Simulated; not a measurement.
This concerns the energy of configuration A over configuration B. The value is E(A) − E(B).

Cell A: a slab of Si3N4 (P6₃/m) cut along (0001), 50 atoms, hexagonal cell of 7.66 Å (50.9 Å²), symmetry P1 within 0.02 Å, 9.3 Å thick under 17 Å of vacuum, in-plane vectors held at the crystal's; planes from bottom to top: H6 | Si3N4 × 6 | HO, its two faces unlike (dipole correction applied); added, foreign or displaced atoms, above the top plane and below the bottom plane: three times H bound to 1 Si at 1.49 Å; three times H bound to 1 N at 1.02 Å; OH bound through O to 1 N at 1.51 Å; spin state with PBE: net moment 1.0 μB a cell, k-point mesh 4×4×1.
```yaml
crystal:
  lattice:
    - [7.66390, 0.00000, 0.00000]
    - [-3.83195, 6.63714, 0.00000]
    - [0.00000, 0.00000, 26.57295]
  atoms:
    - { symbol: Si, position: [0.22883, 0.83009, 0.41265] }
    - { symbol: Si, position: [0.76621, 0.17940, 0.35696] }
    - { symbol: Si, position: [0.41052, 0.24399, 0.35803] }
    - { symbol: Si, position: [0.59676, 0.78068, 0.41126] }
    - { symbol: Si, position: [0.17989, 0.41272, 0.41086] }
    - { symbol: Si, position: [0.83125, 0.59981, 0.35752] }
    - { symbol: N, position: [0.33537, 0.67480, 0.40711] }
    - { symbol: N, position: [0.66924, 0.34116, 0.35149] }
    - { symbol: N, position: [0.96794, 0.67317, 0.41363] }
    - { symbol: N, position: [0.02549, 0.32966, 0.35839] }
    - { symbol: N, position: [0.30179, 0.98511, 0.36023] }
    - { symbol: N, position: [0.70168, 0.04147, 0.41289] }
    - { symbol: N, position: [0.33555, 0.30771, 0.41374] }
    - { symbol: N, position: [0.67989, 0.70774, 0.35916] }
    - { symbol: Si, position: [0.22368, 0.82921, 0.52418] }
    - { symbol: Si, position: [0.77417, 0.18710, 0.46732] }
    - { symbol: Si, position: [0.40429, 0.23365, 0.46902] }
    - { symbol: Si, position: [0.59878, 0.78264, 0.52138] }
    - { symbol: Si, position: [0.17883, 0.41469, 0.52086] }
    - { symbol: Si, position: [0.82184, 0.60035, 0.46792] }
    - { symbol: N, position: [0.33720, 0.67789, 0.52400] }
    - { symbol: N, position: [0.66597, 0.33988, 0.46773] }
    - { symbol: N, position: [0.96155, 0.67335, 0.52348] }
    - { symbol: N, position: [0.03644, 0.34250, 0.46587] }
    - { symbol: N, position: [0.29508, 0.97072, 0.46855] }
    - { symbol: N, position: [0.70583, 0.04364, 0.52226] }
    - { symbol: N, position: [0.32832, 0.30294, 0.52337] }
    - { symbol: N, position: [0.66958, 0.71072, 0.46686] }
    - { symbol: Si, position: [0.23431, 0.84675, 0.63730] }
    - { symbol: Si, position: [0.76898, 0.18436, 0.57858] }
    - { symbol: Si, position: [0.38854, 0.23699, 0.58297] }
    - { symbol: Si, position: [0.58772, 0.80815, 0.62388] }
    - { symbol: Si, position: [0.18253, 0.43019, 0.62648] }
    - { symbol: Si, position: [0.81736, 0.58917, 0.57892] }
    - { symbol: N, position: [0.34075, 0.68577, 0.64082] }
    - { symbol: N, position: [0.65419, 0.33415, 0.58277] }
    - { symbol: N, position: [0.97549, 0.64945, 0.63414] }
    - { symbol: N, position: [0.02786, 0.35608, 0.57368] }
    - { symbol: N, position: [0.28400, 0.97196, 0.57954] }
    - { symbol: N, position: [0.71004, 0.05048, 0.63318] }
    - { symbol: N, position: [0.30915, 0.31140, 0.63332] }
    - { symbol: N, position: [0.67322, 0.71032, 0.57804] }
    - { symbol: H, position: [0.69845, 0.04033, 0.31292] }
    - { symbol: H, position: [0.33830, 0.31034, 0.31389] }
    - { symbol: H, position: [0.97075, 0.67266, 0.31362] }
    - { symbol: H, position: [0.09472, 0.39980, 0.32579] }
    - { symbol: H, position: [0.31036, 0.91558, 0.32844] }
    - { symbol: H, position: [0.60615, 0.70236, 0.32681] }
    - { symbol: O, position: [0.96782, 0.47510, 0.66221] }
    - { symbol: H, position: [0.82797, 0.35759, 0.65936] }
```

Cell B: a slab of Si3N4 (P6₃/m) cut along (0001), 50 atoms, hexagonal cell of 7.66 Å (50.9 Å²), symmetry P1 within 0.02 Å, 9.9 Å thick under 17 Å of vacuum, in-plane vectors held at the crystal's; planes from bottom to top: H6 | Si3N4 × 6 | HO, its two faces unlike (dipole correction applied); added, foreign or displaced atoms, above the top plane and below the bottom plane: three times H bound to 1 Si at 1.49 Å; three times H bound to 1 N at 1.02 Å; OH bound through O to 1 Si at 1.62 Å; partly filled levels (a metallic host or states in the gap) with PBE; spin state with PBE: net moment 0.8 μB a cell, k-point mesh 4×4×1.
```
CELL_PARAMETERS angstrom
      7.66390     0.00000     0.00000
     -3.83195     6.63714     0.00000
      0.00000     0.00000    26.92549
ATOMIC_POSITIONS crystal
  Si 0.22401 0.81480 0.40671
  Si 0.76063 0.16457 0.35240
  Si 0.40521 0.22883 0.35272
  Si 0.59193 0.76600 0.40559
  Si 0.17525 0.39792 0.40548
  Si 0.82601 0.58519 0.35243
  N  0.33039 0.65955 0.40114
  N  0.66397 0.32647 0.34645
  N  0.96294 0.65861 0.40775
  N  0.01992 0.31476 0.35389
  N  0.29725 0.96997 0.35495
  N  0.69709 0.02699 0.40765
  N  0.33043 0.29215 0.40785
  N  0.67505 0.69352 0.35405
  Si 0.21851 0.81365 0.51684
  Si 0.77029 0.17200 0.46166
  Si 0.40086 0.21777 0.46200
  Si 0.59387 0.76962 0.51421
  Si 0.17727 0.39853 0.51386
  Si 0.81765 0.58721 0.46162
  N  0.33110 0.66122 0.51572
  N  0.66259 0.32566 0.46104
  N  0.95730 0.66233 0.51590
  N  0.03274 0.32701 0.46015
  N  0.29276 0.95555 0.46175
  N  0.70750 0.03125 0.51604
  N  0.32515 0.28479 0.51608
  N  0.66359 0.69561 0.46031
  Si 0.21157 0.81694 0.62860
  Si 0.77152 0.17075 0.57303
  Si 0.39970 0.21745 0.57284
  Si 0.58064 0.78924 0.61644
  Si 0.21099 0.41627 0.61505
  Si 0.81810 0.58519 0.57239
  N  0.32947 0.66248 0.63362
  N  0.66236 0.32391 0.57228
  N  0.96018 0.66363 0.62379
  N  0.03393 0.33904 0.56885
  N  0.29412 0.95489 0.57146
  N  0.71183 0.03030 0.62489
  N  0.33033 0.29465 0.62451
  N  0.65401 0.68644 0.56935
  H  0.69290 0.02495 0.30905
  H  0.33243 0.29507 0.30927
  H  0.96535 0.65755 0.30905
  H  0.08850 0.38872 0.32201
  H  0.30570 0.90050 0.32355
  H  0.60084 0.68782 0.32219
  O  0.29139 0.96510 0.67641
  H  0.31183 0.10098 0.66983
```

Computed with an electronic-structure code (plane waves, PAW), the program's default PAW set, cutoff 420 eV, 500 eV for r2SCAN. The structures are at rest with PBE, within the held lattices; other levels are single points on them. HSE06 runs on coarser k-point meshes, mended by the PBE difference between the two meshes. Neutral cells; Fermi-Dirac smearing of at most 0.05 eV in the solids, energies taken to zero width. The lattices are those relaxed with PBE, so at other levels the solids can be strained, which adds to the spread. Larger cells are relaxed from a start prepared with the learned potential CHGNet, on a coarser mesh till forces fall under 0.03 eV/Å, which some starts already meet. A dispersion term (D3(BJ), or D4 for r2SCAN) was computed beside these levels and is taken off wherever the name lacks it. The PAW files were made for PBE and serve at the other functionals too. Space groups of crystals are read within 0.01 Å. No zero-point or thermal terms. No structure search was made; lower ones may exist. Spin states are those reached from the starting moments, not proven ground states. No correction for cell size. The state moves with the level: B has a net moment of 1.0 μB with r2SCAN and 0.8 μB with PBE. The state moves with the level: B is free of partly filled levels with HSE06 but metallic or partly filled with PBE; B has a net moment of 1.0 μB with HSE06 and 0.8 μB with PBE.

### Question
What is the computed value (HSE06)?

### Answer
2.56 eV for A less B, so B lies lower.

### Question
How does the value move with the functional?

### Answer
| Method | value (eV) | less HSE06 |
|---|---|---|
| PBE | 2.64 | 0.08 |
| r2SCAN | 2.74 | 0.18 |

The levels shown span 0.18 eV, from HSE06 (2.56) to r2SCAN (2.74).

The program is a first-principles code.
